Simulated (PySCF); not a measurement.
CH₄O₂Si, SMILES [SiH3]C(O)=O. Atoms are numbered in the order given.

```xyz
8

O      1.0108     1.3000     0.2145
C      0.5420     0.1997     0.0733
O      1.3031    -0.9152     0.0656
Si    -1.3309    -0.1970    -0.1591
H      2.2255    -0.6288     0.1905
H     -1.5087    -0.9214    -1.4470
H     -2.0723     1.0894    -0.1671
H     -1.7749    -1.0587     0.9703
```
Charge 0, spin multiplicity 1.

Geometry: ωB97X-D3(BJ)/def2-SVP. The values are those of a single conformer.

Level of theory: PBE/def2-TZVPD run with PySCF.

The molecule is in vacuum.

| Item | Result |
|---|---|
| total energy | -480.18919 hartree |
| highest occupied level | -6.53 eV |
| lowest empty level | -2.01 eV |
| orbital gap | 4.52 eV |
| dipole moment | 1.36 D |
| quadrupole, principal values (traceless, Buckingham form, about the centre of nuclear charge) | -8.07, 0.43, 7.64 D·Å |
| mean static polarisability | 52.9 bohr³ (7.84 Å³) |
| polarisability, principal values | 42.1, 53.1, 63.5 bohr³ |
